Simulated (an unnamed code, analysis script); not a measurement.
# SrCo2As2: non-collinear orders, part 2 of 2

Do the moments of SrCo2As2 prefer to cant? Several patterns are started on spinors.

unnamed code; PBE, PAW set soft_1.

So far, integrated |m| (μB): step 2 (two spin channels first) 2.52.

**4. Start: ferro**

Level of this step: unnamed-code DFT on spinors from a typed pattern of moment directions; PBE, PAW set soft_1; PAW set soft_1 (unnamed code).

The parallel pattern comes first.

input.yaml reads:

```yaml
crystal:
  lattice:
    - [-3.9815145952, 3.9815145952, 0.0]
    - [3.9815145952, 3.9815145952, 0.0]
    - [1.9907572976, -1.9907572976, -5.7243631815]
  atoms:
    - { symbol: Sr, position: [0.0, 0.0, 0.0] }
    - { symbol: Sr, position: [0.5, 0.5, 0.0] }
    - { symbol: Co, position: [0.0, 0.25, 0.5], spin: 0.55, spin_axis: [0.0, 0.0, 1.0] }
    - { symbol: Co, position: [0.5, 0.75, 0.5], spin: 0.55, spin_axis: [0.0, 0.0, 1.0] }
    - { symbol: Co, position: [0.5, 0.25, 0.5], spin: 0.55, spin_axis: [0.0, 0.0, 1.0] }
    - { symbol: Co, position: [0.0, 0.75, 0.5], spin: 0.55, spin_axis: [0.0, 0.0, 1.0] }
    - { symbol: As, position: [0.64864529, 0.0, 0.29729058] }
    - { symbol: As, position: [0.14864529, 0.5, 0.29729058] }
    - { symbol: As, position: [0.35135471, 0.0, 0.70270942] }
    - { symbol: As, position: [0.85135471, 0.5, 0.70270942] }
kpoints:
  mp_grid: { grid: [8, 7, 8] }
hamiltonian:
  xc: pbe
  pseudopotentials: { kind: paw, paw: { folder: soft_1 } }
scf:
  occupations: { method: fermi_dirac, width: 0.05 }
  max_iter: 120
  convergence: { dr2_threshold: 1.0e-08 }
  lower_state_search: "off"
basis:
  ecutwfc: 420.0
magnetization:
  noncollinear: true
```

Launch:

```bash
$ dft run input.yaml --threads 2 --pin off --max-ram 5632MiB --backend cpu --events-out ev --progress --plain --runs-dir out
```

Numbers of over 12 decimals in the logs are rounded to 6 here.

The program printed:

```text
[...]
Crystal: 10 atoms, lattice volume = 181.490 Å³
Basis set: ecut = 420 eV, 3581 PW (Γ)
Bands: 178, of which v1, the nominal top of the filled ones, is band 148 counted from 1 (147 counted from 0)
Symmetry: 16 space group operations + 16 with time reversal
Moments: of one size on atoms that these operations exchange, one fixing the others by the rotation that the starting moments gave each, and all in one plane where the starting moments lie in one or along one axis (crystal.symmetry.detect: false holds none)
k-points: 84 of 448
[...]
Starting moments: Σ|m| = 2.2 μB on 4 of 10 sites
[...]
SCF iter   1: F=—  HF=-47024.056331 eV  |F-HF|=—  |Δ(HF+E_count)|=         —  Δρ=3.54e-2  dr2=2.36e0  dr2_m=4.63e-2  ethr=1.57e-3  |M|=1.89e0 ∫|m|=2.01e0 μB  |m|>n=0.0e0 m-floor=0.0e0 τ_xc=0.0e0  β_m=0.30  ⟨swp⟩=2.2  Hψ=82840  notcnv=0
[...]
spin=Noncollinear: Kerker preconditioning applied to the charge; magnetization (m_x, m_y, m_z) channels mix plain (no charge-response kernel on spin).
SCF iter   2: F=—  HF=-47023.928267 eV  |F-HF|=—  |Δ(HF+E_count)|=   1.28e-1  Δρ=3.45e-2  dr2=2.29e0  dr2_m=2.50e-2  ethr=1.57e-3  |M|=1.95e0 ∫|m|=2.06e0 μB  |m|>n=0.0e0 m-floor=0.0e0 τ_xc=0.0e0  β_m=0.30  ⟨swp⟩=2.9  Hψ=20631  notcnv=0  defer=14
[...]
SCF iter  18: F=-47023.718192 eV  HF=-47023.718192 eV  |F-HF|=7.28e-12  |Δ(HF+E_count)|=  8.00e-11  Δρ=1.35e-7  dr2=2.89e-11  dr2_m=4.02e-12  ethr=2.37e-12  |M|=2.25e0 ∫|m|=2.47e0 μB  |m|>n=0.0e0 m-floor=0.0e0 τ_xc=0.0e0  ⟨swp⟩=1.1  Hψ=33680  notcnv=0
SCF 1 converged in 18 iterations: F = -47023.718192 eV  dr2 = 2.89e-11
[...]
SCF converged after 18 iterations
Stability not checked: this state was not tested for a lower state beside it, because this non-collinear magnet's GGA is evaluated by the locally collinear projection, under which the energy is not smooth in the magnetisation (locally_collinear_gga; see scf.lower_state_search)
an eigenvalue changed by more than its tolerance at an iteration that met the thresholds in force, so the SCF went on 1 time: the last check found none over its tolerance
Magnetization: |M| = 2.2526 μB,  M = (+0.0000, +0.0000, +2.2526) μB
Absolute magnetization: 2.4708 μB (∫|m|, with the PAW one-centre terms)
Moment direction: held on its axis by an average over the rotations of spin about it
  site 0: m = (+0.0000, +0.0000, +0.0106) μB, |m| = 0.0106 μB  (R = 1.36 Å)
  site 1: m = (+0.0000, +0.0000, +0.0106) μB, |m| = 0.0106 μB  (R = 1.36 Å)
  site 2: m = (+0.0000, +0.0000, +0.5509) μB, |m| = 0.5509 μB  (R = 0.95 Å)
  site 3: m = (+0.0000, +0.0000, +0.5509) μB, |m| = 0.5509 μB  (R = 0.95 Å)
  site 4: m = (+0.0000, +0.0000, +0.5509) μB, |m| = 0.5509 μB  (R = 0.95 Å)
  site 5: m = (+0.0000, +0.0000, +0.5509) μB, |m| = 0.5509 μB  (R = 0.95 Å)
  site 6: m = (+0.0000, +0.0000, +0.0009) μB, |m| = 0.0009 μB  (R = 0.95 Å)
  site 7: m = (+0.0000, +0.0000, +0.0009) μB, |m| = 0.0009 μB  (R = 0.95 Å)
  site 8: m = (+0.0000, +0.0000, +0.0009) μB, |m| = 0.0009 μB  (R = 0.95 Å)
  site 9: m = (+0.0000, +0.0000, +0.0009) μB, |m| = 0.0009 μB  (R = 0.95 Å)
Free energy (F): -47023.718192 eV
[...]
Internal energy: -47023.670173 eV  (E = F + TS)
E sigma→0 (E₀):  -47023.694182 eV
Entropy (-TS):   -0.048019 eV (-4.802 meV/atom)
Fermi energy:    12.784907 eV
[...]
```

The job ended after 13 min (2 threads of Arm Neoverse V1, shared host; peak memory 3.8 GiB).

It ends ferromagnetic; the largest site carries 0.551 μB.

Spin moment in the atom's sphere by atom:

```tsv
atom	x (μB)	y (μB)	z (μB)	size
Sr1	0.000	0.000	0.011	0.011
Sr2	0.000	0.000	0.011	0.011
Co3	0.000	0.000	0.551	0.551
Co4	0.000	0.000	0.551	0.551
Co5	0.000	0.000	0.551	0.551
Co6	0.000	0.000	0.551	0.551
As7	0.000	0.000	0.001	0.001
As8	0.000	0.000	0.001	0.001
As9	0.000	0.000	0.001	0.001
As10	0.000	0.000	0.001	0.001
```

**5. Start: collinear +-+-**

A symmetric pattern; a run keeps it where it is stationary.

input.yaml, the sections that differ from step 4:

```yaml
crystal:
  lattice:
    - [-3.9815145952, 3.9815145952, 0.0]
    - [3.9815145952, 3.9815145952, 0.0]
    - [1.9907572976, -1.9907572976, -5.7243631815]
  atoms:
    - { symbol: Sr, position: [0.0, 0.0, 0.0] }
    - { symbol: Sr, position: [0.5, 0.5, 0.0] }
    - { symbol: Co, position: [0.0, 0.25, 0.5], spin: 0.55, spin_axis: [0.0, 0.0, 1.0] }
    - { symbol: Co, position: [0.5, 0.75, 0.5], spin: 0.55, spin_axis: [0.0, 0.0, -1.0] }
    - { symbol: Co, position: [0.5, 0.25, 0.5], spin: 0.55, spin_axis: [0.0, 0.0, 1.0] }
    - { symbol: Co, position: [0.0, 0.75, 0.5], spin: 0.55, spin_axis: [0.0, 0.0, -1.0] }
    - { symbol: As, position: [0.64864529, 0.0, 0.29729058] }
    - { symbol: As, position: [0.14864529, 0.5, 0.29729058] }
    - { symbol: As, position: [0.35135471, 0.0, 0.70270942] }
    - { symbol: As, position: [0.85135471, 0.5, 0.70270942] }
output:
  write_density: true
  write_potential: true
  elf: true
  volumetric_format: npy
# kpoints, hamiltonian, scf, basis, magnetization: as in step 4
```

The program printed:

```text
[...]
Crystal: 10 atoms, lattice volume = 181.490 Å³
Basis set: ecut = 420 eV, 3581 PW (Γ)
Bands: 178, of which v1, the nominal top of the filled ones, is band 148 counted from 1 (147 counted from 0)
Symmetry: 16 space group operations + 16 with time reversal
[...]
k-points: 84 of 448
[...]
Starting moments: Σ|m| = 2.2 μB on 4 of 10 sites
[...]
k-point 0: bands = [... 144 lower, 12.1102, 12.1102, 12.1235, 12.1235, 12.2345, 12.2345, 12.7544, 12.7544, ... 26 higher]
  k-point 1: bands = [... 144 lower, 12.1264, 12.1264, 12.1325, 12.1325, 12.2320, 12.2320, 12.7557, 12.7557, ... 26 higher]
  k-point 2: bands = [... 144 lower, 12.1573, 12.1573, 12.1675, 12.1675, 12.2278, 12.2278, 12.7586, 12.7586, ... 26 higher]
  k-point 83: bands = [... 144 lower, 12.7396, 12.7396, 12.9280, 12.9280, 13.3788, 13.3788, 13.5787, 13.5787, ... 26 higher]
[key lines of the parts left out:]
SCF converged after 23 iterations
Magnetization: |M| = 0.0000 μB,  M = (+0.0000, +0.0000, -0.0000) μB
Free energy (F): -47023.627382 eV
Fermi energy:    12.810221 eV
```

Elapsed: 18 min, on 2 threads; peak memory 3.8 GiB; 35 min of CPU time.

It ends antiferromagnetic; the largest site carries 0.468 μB.

Spin moment in the atom's sphere by atom:

```tsv
atom	x (μB)	y (μB)	z (μB)	size
Sr1	0.000	0.000	0.000	0.000
Sr2	0.000	0.000	0.000	0.000
Co3	0.000	0.000	0.468	0.468
Co4	0.000	0.000	-0.468	0.468
Co5	0.000	0.000	0.468	0.468
Co6	0.000	0.000	-0.468	0.468
As7	0.000	0.000	0.000	0.000
As8	0.000	0.000	0.000	0.000
As9	0.000	0.000	0.000	0.000
As10	0.000	0.000	0.000	0.000
```

**6. Start: tetrahedral**

input.yaml, the sections that differ from step 5:

```yaml
crystal:
  lattice:
    - [-3.9815145952, 3.9815145952, 0.0]
    - [3.9815145952, 3.9815145952, 0.0]
    - [1.9907572976, -1.9907572976, -5.7243631815]
  atoms:
    - { symbol: Sr, position: [0.0, 0.0, 0.0] }
    - { symbol: Sr, position: [0.5, 0.5, 0.0] }
    - { symbol: Co, position: [0.0, 0.25, 0.5], spin: 0.55, spin_axis: [0.57735, 0.57735, 0.57735] }
    - { symbol: Co, position: [0.5, 0.75, 0.5], spin: 0.55, spin_axis: [0.57735, -0.57735, -0.57735] }
    - { symbol: Co, position: [0.5, 0.25, 0.5], spin: 0.55, spin_axis: [-0.57735, 0.57735, -0.57735] }
    - { symbol: Co, position: [0.0, 0.75, 0.5], spin: 0.55, spin_axis: [-0.57735, -0.57735, 0.57735] }
    - { symbol: As, position: [0.64864529, 0.0, 0.29729058] }
    - { symbol: As, position: [0.14864529, 0.5, 0.29729058] }
    - { symbol: As, position: [0.35135471, 0.0, 0.70270942] }
    - { symbol: As, position: [0.85135471, 0.5, 0.70270942] }
# kpoints, hamiltonian, scf, basis, magnetization: as in step 5
# output: removed
```

The program printed:

```text
[...]
Crystal: 10 atoms, lattice volume = 181.490 Å³
Basis set: ecut = 420 eV, 3581 PW (Γ)
Bands: 178, of which v1, the nominal top of the filled ones, is band 148 counted from 1 (147 counted from 0)
Symmetry: 16 space group operations
[...]
k-points: 84 of 448
[...]
Starting moments: Σ|m| = 2.2 μB on 4 of 10 sites
[...]
site 7: m = (-0.0000, +0.0000, -0.0000) μB, |m| = 0.0000 μB  (R = 0.95 Å)
  site 8: m = (-0.0000, -0.0000, +0.0000) μB, |m| = 0.0000 μB  (R = 0.95 Å)
  site 9: m = (-0.0000, +0.0000, -0.0000) μB, |m| = 0.0000 μB  (R = 0.95 Å)
Free energy (F): -47023.644000 eV
[...]
Internal energy: -47023.582320 eV  (E = F + TS)
E sigma→0 (E₀):  -47023.613160 eV
Entropy (-TS):   -0.061680 eV (-6.168 meV/atom)
Fermi energy:    12.812654 eV
[...]
[key lines of the parts left out:]
SCF converged after 23 iterations
Magnetization: |M| = 0.0000 μB,  M = (-0.0000, -0.0000, +0.0000) μB
```

The job ended after 16 min (2 threads; peak memory 3.8 GiB).

It ends coplanar compensated; the largest site carries 0.517 μB.

Spin moment in the atom's sphere by atom:

```tsv
atom	x (μB)	y (μB)	z (μB)	size
Sr1	0.000	0.000	0.000	0.000
Sr2	0.000	0.000	0.000	0.000
Co3	0.000	0.355	0.376	0.517
Co4	0.000	-0.355	-0.376	0.517
Co5	0.000	0.355	-0.376	0.517
Co6	0.000	-0.355	0.376	0.517
As7	0.000	0.000	0.000	0.000
As8	0.000	0.000	0.000	0.000
As9	0.000	0.000	0.000	0.000
As10	0.000	0.000	0.000	0.000
```

**7. Start: collinear ++--**

input.yaml, the sections that differ from step 6:

```yaml
crystal:
  lattice:
    - [-3.9815145952, 3.9815145952, 0.0]
    - [3.9815145952, 3.9815145952, 0.0]
    - [1.9907572976, -1.9907572976, -5.7243631815]
  atoms:
    - { symbol: Sr, position: [0.0, 0.0, 0.0] }
    - { symbol: Sr, position: [0.5, 0.5, 0.0] }
    - { symbol: Co, position: [0.0, 0.25, 0.5], spin: 0.55, spin_axis: [0.0, 0.0, 1.0] }
    - { symbol: Co, position: [0.5, 0.75, 0.5], spin: 0.55, spin_axis: [0.0, 0.0, 1.0] }
    - { symbol: Co, position: [0.5, 0.25, 0.5], spin: 0.55, spin_axis: [0.0, 0.0, -1.0] }
    - { symbol: Co, position: [0.0, 0.75, 0.5], spin: 0.55, spin_axis: [0.0, 0.0, -1.0] }
    - { symbol: As, position: [0.64864529, 0.0, 0.29729058] }
    - { symbol: As, position: [0.14864529, 0.5, 0.29729058] }
    - { symbol: As, position: [0.35135471, 0.0, 0.70270942] }
    - { symbol: As, position: [0.85135471, 0.5, 0.70270942] }
# kpoints, hamiltonian, scf, basis, magnetization: as in step 6
```

The program printed:

```text
[...]
Crystal: 10 atoms, lattice volume = 181.490 Å³
Basis set: ecut = 420 eV, 3581 PW (Γ)
Bands: 178, of which v1, the nominal top of the filled ones, is band 148 counted from 1 (147 counted from 0)
Symmetry: 16 space group operations + 16 with time reversal
[...]
k-points: 84 of 448
[...]
Starting moments: Σ|m| = 2.2 μB on 4 of 10 sites
[...]
site 7: m = (+0.0000, +0.0000, -0.0000) μB, |m| = 0.0000 μB  (R = 0.95 Å)
  site 8: m = (+0.0000, +0.0000, -0.0000) μB, |m| = 0.0000 μB  (R = 0.95 Å)
  site 9: m = (+0.0000, +0.0000, +0.0000) μB, |m| = 0.0000 μB  (R = 0.95 Å)
Free energy (F): -47023.577870 eV
[...]
Internal energy: -47023.470442 eV  (E = F + TS)
E sigma→0 (E₀):  -47023.524156 eV
Entropy (-TS):   -0.107428 eV (-10.743 meV/atom)
Fermi energy:    12.813681 eV
[...]
[key lines of the parts left out:]
SCF converged after 23 iterations
Magnetization: |M| = 0.0000 μB,  M = (+0.0000, +0.0000, -0.0000) μB
```

It took 17 min on 2 threads; peak memory 3.8 GiB.

It ends non-magnetic; the largest site carries 0 μB.

The spin moment in the atom's sphere vanishes on all atoms.

**8. Start: 90 degrees in a plane**

input.yaml, the sections that differ from step 7:

```yaml
crystal:
  lattice:
    - [-3.9815145952, 3.9815145952, 0.0]
    - [3.9815145952, 3.9815145952, 0.0]
    - [1.9907572976, -1.9907572976, -5.7243631815]
  atoms:
    - { symbol: Sr, position: [0.0, 0.0, 0.0] }
    - { symbol: Sr, position: [0.5, 0.5, 0.0] }
    - { symbol: Co, position: [0.0, 0.25, 0.5], spin: 0.55, spin_axis: [1.0, 0.0, 0.0] }
    - { symbol: Co, position: [0.5, 0.75, 0.5], spin: 0.55, spin_axis: [0.0, 1.0, 0.0] }
    - { symbol: Co, position: [0.5, 0.25, 0.5], spin: 0.55, spin_axis: [-1.0, 0.0, 0.0] }
    - { symbol: Co, position: [0.0, 0.75, 0.5], spin: 0.55, spin_axis: [0.0, -1.0, 0.0] }
    - { symbol: As, position: [0.64864529, 0.0, 0.29729058] }
    - { symbol: As, position: [0.14864529, 0.5, 0.29729058] }
    - { symbol: As, position: [0.35135471, 0.0, 0.70270942] }
    - { symbol: As, position: [0.85135471, 0.5, 0.70270942] }
# kpoints, hamiltonian, scf, basis, magnetization: as in step 7
```

The program printed:

```text
[...]
Crystal: 10 atoms, lattice volume = 181.490 Å³
Basis set: ecut = 420 eV, 3581 PW (Γ)
Bands: 178, of which v1, the nominal top of the filled ones, is band 148 counted from 1 (147 counted from 0)
Symmetry: 16 space group operations + 16 with time reversal
[...]
k-points: 84 of 448
[...]
Starting moments: Σ|m| = 2.2 μB on 4 of 10 sites
[...]
site 7: m = (+0.0000, +0.0000, +0.0000) μB, |m| = 0.0000 μB  (R = 0.95 Å)
  site 8: m = (-0.0000, -0.0000, -0.0000) μB, |m| = 0.0000 μB  (R = 0.95 Å)
  site 9: m = (-0.0000, -0.0000, +0.0000) μB, |m| = 0.0000 μB  (R = 0.95 Å)
Free energy (F): -47023.630110 eV
[...]
Internal energy: -47023.557183 eV  (E = F + TS)
E sigma→0 (E₀):  -47023.593647 eV
Entropy (-TS):   -0.072927 eV (-7.293 meV/atom)
Fermi energy:    12.809394 eV
[...]
[key lines of the parts left out:]
SCF converged after 25 iterations
Magnetization: |M| = 0.0000 μB,  M = (-0.0000, -0.0000, -0.0000) μB
```

Elapsed: 18 min, on 2 threads; peak memory 3.8 GiB; 36 min of CPU time.

It ends antiferromagnetic; the largest site carries 0.473 μB.

**9. Start: random 2**

Random directions favour no pattern, so the moments can find one that was not thought of.

input.yaml, the sections that differ from step 8:

```yaml
crystal:
  lattice:
    - [-3.9815145952, 3.9815145952, 0.0]
    - [3.9815145952, 3.9815145952, 0.0]
    - [1.9907572976, -1.9907572976, -5.7243631815]
  atoms:
    - { symbol: Sr, position: [0.0, 0.0, 0.0] }
    - { symbol: Sr, position: [0.5, 0.5, 0.0] }
    - { symbol: Co, position: [0.0, 0.25, 0.5], spin: 0.55, spin_axis: [0.560784, -0.00106, 0.827962] }
    - { symbol: Co, position: [0.5, 0.75, 0.5], spin: 0.55, spin_axis: [-0.953507, 0.300561, 0.022054] }
    - { symbol: Co, position: [0.5, 0.25, 0.5], spin: 0.55, spin_axis: [0.541458, 0.743456, -0.392551] }
    - { symbol: Co, position: [0.0, 0.75, 0.5], spin: 0.55, spin_axis: [0.019866, 0.797082, -0.603544] }
    - { symbol: As, position: [0.64864529, 0.0, 0.29729058] }
    - { symbol: As, position: [0.14864529, 0.5, 0.29729058] }
    - { symbol: As, position: [0.35135471, 0.0, 0.70270942] }
    - { symbol: As, position: [0.85135471, 0.5, 0.70270942] }
# kpoints, hamiltonian, scf, basis, magnetization: as in step 8
```

The program printed:

```text
[...]
Crystal: 10 atoms, lattice volume = 181.490 Å³
Basis set: ecut = 420 eV, 3581 PW (Γ)
Bands: 178, of which v1, the nominal top of the filled ones, is band 148 counted from 1 (147 counted from 0)
Symmetry: 4 space group operations
[...]
k-points: 123 of 448
[...]
Starting moments: Σ|m| = 2.2 μB on 4 of 10 sites
[...]
site 7: m = (+0.0001, +0.0009, -0.0001) μB, |m| = 0.0009 μB  (R = 0.95 Å)
  site 8: m = (+0.0001, +0.0009, -0.0001) μB, |m| = 0.0009 μB  (R = 0.95 Å)
  site 9: m = (+0.0001, +0.0009, -0.0001) μB, |m| = 0.0009 μB  (R = 0.95 Å)
Free energy (F): -47023.718192 eV
[...]
Internal energy: -47023.670173 eV  (E = F + TS)
E sigma→0 (E₀):  -47023.694182 eV
Entropy (-TS):   -0.048019 eV (-4.802 meV/atom)
Fermi energy:    12.784905 eV
[...]
[key lines of the parts left out:]
SCF converged after 38 iterations
Magnetization: |M| = 2.2526 μB,  M = (+0.2313, +2.2362, -0.1417) μB
```

Wall time 31 min (2 threads); peak memory 4.7 GiB.

It ends ferromagnetic; the largest site carries 0.551 μB.

**10. Side runs that gave no result**

| changed | outcome |
| --- | --- |
| magnetization | cut off at the time limit |

**11. The textures side by side**

The last two columns average e·e over the pairs of the two nearest shells of magnetic atoms: 1 is parallel, −1 opposed.

The states reached:

```tsv
start	final state	energy (meV/magnetic atom)	net moment (μB/cell)	mean moment (μB)	least moment (μB)	typed angles to the first (deg)	final angles to the first (deg)	triple product of the first three	mean cosine, nearest magnetic neighbours	second shell
ferro	ferromagnetic	0	2.252	0.5509	0.5509	0 0 0	0 0 0	0	1	1
collinear +-+-	antiferromagnetic	22.7	0	0.468	0.468	180 0 180	180 0 180	0	0	-1
tetrahedral	coplanar compensated	18.55	0	0.5172	0.5172	109 109 109	180 93 87	0	0	-1
collinear ++--	non-magnetic	35.08	0	0	0	0 180 180	-	-	-	-
90 degrees in a plane	antiferromagnetic	22.02	0	0.4728	0.4728	90 180 90	180 180 0	0	0	-1
random 2	ferromagnetic	0	2.252	0.5509	0.5509	121 91 119	0 0 0	0	1	1
```

**12. What came out**

| Item | Value |
| --- | --- |
| lowest state found | ferromagnetic |
| mean cosine between nearest magnetic neighbours there | 1.0 |
| net moment of the lowest state | 2.25 μB a cell |
| mean moment in the lowest state | 0.551 μB |

In words: The lowest state found is ferromagnetic, reached from the start «ferro», 18.5 meV a magnetic atom under the next one (coplanar compensated). 2 of the 6 converged starts end within 0.1 meV of the lowest. 3 starts left the typed angles, so their energies belong to the state reached. 1 of the starts lose their moments altogether. Without spin–orbit coupling only the angles between moments count. Only the listed patterns were tried. The 6 spinor runs took 1.9 h of wall time, added up. Energies are free energies at a smearing of 0.05 eV, and with partly filled levels differences shift, at times strongly, as the smearing goes to zero. In doubt: the program's search for lower states was switched off, so a lower magnetic state than those reached may exist.

[Logs and program files are shortened in this print: banners, set-up blocks, solver, clock and traceback lines can be left out without a mark of their own.]

[Logs are printed without paths, hosts, clocks, repeated set-up lines and the standing remarks that a program may print on its own settings, such as how far it seeks lower states.]

[Hosts, paths, dates, database ids (printed as entryN), source tags and the programs' standing remarks are cut or masked in the printed files.]
